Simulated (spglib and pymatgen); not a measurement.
## BaGaH₅ structure problem

The cell below is in an arbitrary setting: basis, origin, orientation and order of atoms are not standard.

```
BaGaH5
1.0
   -3.05137    -4.81198     3.70263
    2.04566     4.51317     0.76274
   -9.68070    -0.77861    -2.23243
Ba Ga H
2 2 10
Direct
  0.21474   0.02277   0.53517
  0.71474   0.70735   0.21095
  0.80157   0.30252   0.73022
  0.30157   0.60126   0.01590
  0.21126   0.37514   0.39015
  0.14695   0.63510   0.71671
  0.71126   0.34802   0.35597
  0.69941   0.84965   0.64420
  0.67915   0.36552   0.89868
  0.64695   0.95944   0.02941
  0.19941   0.84981   0.10192
  0.19836   0.35693   0.12042
  0.17915   0.29342   0.84744
  0.69836   0.34043   0.62570
```

Question: What is the symmetry of this crystal? Give space group, standard cell and sites.

Answer: Monoclinic, point group 2, Pearson symbol mP14; the primitive cell holds 14 atoms. Sites, in one of the equivalent choices of origin:

Space group P2₁ (No. 4); a = 5.013 Å, b = 4.587 Å, c = 8.626 Å, α = 90.00°, β = 90.15°, γ = 90.00°

| atom | site | symmetry | x | y | z |
|---|---|---|---|---|---|
| Ba | 2a | 1 | 0.2456 | 0.2429 | 0.3379 |
| Ga | 2a | 1 | 0.2565 | 0.3297 | 0.8572 |
| H | 2a | 1 | 0.7442 | 0.1751 | 0.1564 |
| H | 2a | 1 | 0.0109 | 0.2265 | 0.7526 |
| H | 2a | 1 | 0.4788 | 0.7276 | 0.2289 |
| H | 2a | 1 | 0.2396 | 0.2073 | 0.0256 |
| H | 2a | 1 | 0.7465 | 0.2394 | 0.4829 |

Structure: Materials Project mp-1103816, relaxed with DFT. Analysis: spglib and pymatgen, 0.01 Å.
